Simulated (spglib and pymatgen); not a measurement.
Space group Pnma (No. 62); a = 7.727 Å, b = 14.880 Å, c = 5.656 Å, α = β = γ = 90.00°

```csv
atom,site,symmetry,x,y,z
Ce,4c,.m.,0.1626,0.2500,0.1182
Ce,8d,1,0.0271,0.1078,0.6437
Si,8d,1,0.3743,0.1012,0.3558
Rh,8d,1,0.1629,0.0363,0.0951
Rh,4c,.m.,0.1887,0.7500,0.0812
```

All Rh atoms are moved by 0.15 Å along [010], the rest is kept.

### Question
Give the symmetry of the changed crystal and its independent sites.

### Answer
Orthorhombic, point group mm2 (order 4, from 8), Pearson symbol oP32. Geometry alone; nothing is said of energy. Sites in one of the equivalent settings:

Space group Pna2₁ (No. 33); a = 7.7269 Å, b = 5.6560 Å, c = 14.8800 Å, α = β = γ = 90.00°

```csv
atom,site,symmetry,x,y,z
Ce,4a,1,0.1626,0.1182,0.7500
Ce,4a,1,0.4729,0.1437,0.1079
Ce,4a,1,0.4729,0.1437,0.3921
Si,4a,1,0.1257,0.8558,0.1012
Si,4a,1,0.1257,0.8558,0.3988
Rh,4a,1,0.1629,0.0951,0.5263
Rh,4a,1,0.1629,0.0951,0.9536
Rh,4a,1,0.1887,0.0812,0.2399
```

Coordinates from mp-623044 of the Materials Project (computed, not measured). Analysis: spglib and pymatgen, 0.01 Å.
